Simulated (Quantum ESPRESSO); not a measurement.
```cif
data_C2Cs2Pt
_chemical_formula_sum 'C2 Cs2 Pt1'
_space_group_name_H-M_alt 'P-3m1'
_space_group_IT_number 164
_space_group_name_Hall '-P 3 2"'
_cell_length_a 5.70110
_cell_length_b 5.70110
_cell_length_c 5.21268
_cell_angle_alpha 90.000
_cell_angle_beta 90.000
_cell_angle_gamma 120.000
loop_
_atom_site_label
_atom_site_type_symbol
_atom_site_symmetry_multiplicity
_atom_site_Wyckoff_symbol
_atom_site_fract_x
_atom_site_fract_y
_atom_site_fract_z
_atom_site_occupancy
C1 C 2 c 0.00000 0.00000 0.37828 1
Cs1 Cs 2 d 0.33333 0.66667 0.27555 1
Pt1 Pt 1 a 0.00000 0.00000 0.00000 1
```

The geometry is that of Materials Project entry mp-505825, symmetrised and not relaxed again.

Task: What does LDA (pw.x of Quantum ESPRESSO, ONCV potentials, no spin-orbit coupling) give for the electronic structure near the Fermi level?

Result: The LDA gap is indirect, 1.16 eV, from L to A; the smallest direct gap is 1.20 eV. Spin-orbit coupling is left out, which matters for elements this heavy: edges can move by tenths of an eV.
